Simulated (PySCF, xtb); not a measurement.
AlF, SMILES [F][Al] (connectivity only; charge and spin as stated), charge +1, multiplicity 2.

Harmonic wavenumbers (cm⁻¹) from xtb 6.7.1 with GFN2-xTB at its own minimum, in rising order: 855.

**Question.** What does B3LYP-D3(BJ)/def2-TZVPD run with PySCF give at its own minimum? (The exact figures need the calculation; the answer reports its results.)

**Answer.** 919. Paired by order, the mean absolute difference is 63 cm⁻¹ and the zero-point energies are 1.2 and 1.3 kcal/mol.
